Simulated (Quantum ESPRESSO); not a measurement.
# Calculated records

```cif
data_labrh3
_symmetry_space_group_name_H-M 'Pm-3m'
_symmetry_Int_Tables_number 221
_cell_length_a 4.2420
_cell_length_b 4.2420
_cell_length_c 4.2420
_cell_angle_alpha 90.000
_cell_angle_beta 90.000
_cell_angle_gamma 90.000
_cell_volume 76.33
loop_
_atom_site_label
_atom_site_type_symbol
_atom_site_symmetry_multiplicity
_atom_site_Wyckoff_symbol
_atom_site_fract_x
_atom_site_fract_y
_atom_site_fract_z
_atom_site_occupancy
La1 La 1 a 0.00000 0.00000 0.00000 1
B1 B 1 b 0.50000 0.50000 0.50000 1
Rh1 Rh 3 c 0.00000 0.50000 0.50000 1
_calc_subject 'Magnetic state of LaBRh3 from several starts'
_calc_method 'PBE; plane waves with GBRV 1.5 PBE potentials, no spin-orbit coupling (and 1 further level or step)'
_calc_program 'Quantum ESPRESSO 7.5'
_calc_settings_of_one_run 'GBRV 1.5 PBE, cutoff 544.23 eV, 6×6×6 k-mesh, 41 bands, fermi-dirac occupations, smearing width 0.025 eV, collinear spin, SCF threshold 1.00e-8, mesh matched on, starting moments 0 0 1 1 1 μB'
_calc_cost '3 runs, 3.6 min in all on 2 MPI ranks of Arm Neoverse V2, shared host (the runs of this entry)'
_calc_lowest_state_found 'non-magnetic (from ferro +++, ferri ++- and no spin polarisation)'
_calc_largest_site_moment '0 μB'
```

[Logs and program files are shortened in this print: banners, set-up blocks, solver, clock and traceback lines can be left out without a mark of their own.]

[Logs are printed without paths, hosts, clocks, repeated set-up lines and the standing remarks that a program may print on its own settings, such as how far it seeks lower states.]

[Hosts, paths, dates, database ids (printed as entryN), source tags and the programs' standing remarks are cut or masked in the printed files.]

[Where a cell is said to come from a database of computed structures, the database is the Materials Project.]
